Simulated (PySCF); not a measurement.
Gas-phase reaction: NH + SiF4 + 2 H ⇌ SiF4.NH3

Method: PySCF energies plus ideal-gas RRHO corrections (1 bar). † marks an energy on the PBE0/def2-TZVP geometry and frequencies; other levels use their own. 6-31G* has spherical d functions here. Open shells (unrestricted): NH (multiplicity 3), H (multiplicity 2); the rest are closed-shell singlets. B3LYP is the form with VWN-RPA correlation. Adducts (SiF4.NH3) have no counterpoise correction, and HF, PBE, BLYP, B3LYP and PBE0 lack dispersion. SiF4.NH3: computed as isolated molecules; such fragments, hydroxides, amides, oligomers or adducts are transient or little studied in the gas.

B3LYP/6-31G* gives ΔH°(298 K) = -847 kJ.

Question: What do PBE/def2-TZVP†, HF/def2-TZVP†, r2SCAN/def2-TZVP† give?

Answer: PBE/def2-TZVP†: -857 kJ; HF/def2-TZVP†: -560 kJ; r2SCAN/def2-TZVP†: -850 kJ. For scale, ΔH°(298 K) is -847 kJ at this level, -868 kJ at ωB97M-V/def2-TZVP†, and runs from -1129 to -560 kJ over the 19 levels computed († marks an energy on the PBE0/def2-TZVP geometry).
